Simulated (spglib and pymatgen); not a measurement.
# Mn₃O₄: one structure

Consider the following.

```cif
data_Mn12O16
_chemical_formula_sum 'Mn12 O16'
_space_group_name_H-M_alt 'P 1'
_space_group_IT_number 1
_cell_length_a 3.06985
_cell_length_b 9.95322
_cell_length_c 9.72508
_cell_angle_alpha 90.000
_cell_angle_beta 90.000
_cell_angle_gamma 90.000
loop_
_space_group_symop_operation_xyz
  'x, y, z'
loop_
_atom_site_label
_atom_site_type_symbol
_atom_site_fract_x
_atom_site_fract_y
_atom_site_fract_z
_atom_site_occupancy
Mn1 Mn 0.29545 0.85670 0.75000 1
Mn2 Mn 0.29545 0.64330 0.25000 1
Mn3 Mn 0.78485 0.88580 0.43000 1
Mn4 Mn 0.78485 0.61420 0.57000 1
Mn5 Mn 0.78485 0.88580 0.07000 1
Mn6 Mn 0.78485 0.61420 0.93000 1
Mn7 Mn 0.70455 0.14330 0.25000 1
Mn8 Mn 0.70455 0.35670 0.75000 1
Mn9 Mn 0.21515 0.38580 0.43000 1
Mn10 Mn 0.21515 0.11420 0.57000 1
Mn11 Mn 0.21515 0.38580 0.07000 1
Mn12 Mn 0.21515 0.11420 0.93000 1
O1 O 0.36525 0.75000 0.50000 1
O2 O 0.36525 0.75000 0.00000 1
O3 O 0.63475 0.25000 0.00000 1
O4 O 0.63475 0.25000 0.50000 1
O5 O 0.20495 0.20140 0.75000 1
O6 O 0.20495 0.29860 0.25000 1
O7 O 0.79505 0.70140 0.75000 1
O8 O 0.79505 0.79860 0.25000 1
O9 O 0.79265 0.52920 0.11180 1
O10 O 0.79265 0.97080 0.88820 1
O11 O 0.79265 0.52920 0.38820 1
O12 O 0.79265 0.97080 0.61180 1
O13 O 0.20735 0.47080 0.88820 1
O14 O 0.20735 0.02920 0.11180 1
O15 O 0.20735 0.47080 0.61180 1
O16 O 0.20735 0.02920 0.38820 1
```

Problem. What is the symmetry of this crystal? Give space group, standard cell and sites.

Solution. Orthorhombic, point group mmm, Pearson symbol oP28; the primitive cell holds 28 atoms. Sites, in one of the equivalent choices of origin:

Space group Pbcm (No. 57); a = 3.0699 Å, b = 9.9532 Å, c = 9.7251 Å, α = β = γ = 90.00°

| atom | site | symmetry | x | y | z |
|---|---|---|---|---|---|
| Mn | 4d | ..m | 0.7046 | 0.1433 | 0.2500 |
| Mn | 8e | 1 | 0.2151 | 0.3858 | 0.0700 |
| O | 4c | 2.. | 0.6347 | 0.2500 | 0.0000 |
| O | 4d | ..m | 0.2049 | 0.2986 | 0.2500 |
| O | 8e | 1 | 0.2073 | 0.0292 | 0.1118 |

Structure: Materials Project mp-20141, relaxed with DFT. By spglib and pymatgen, symprec 0.01 Å.
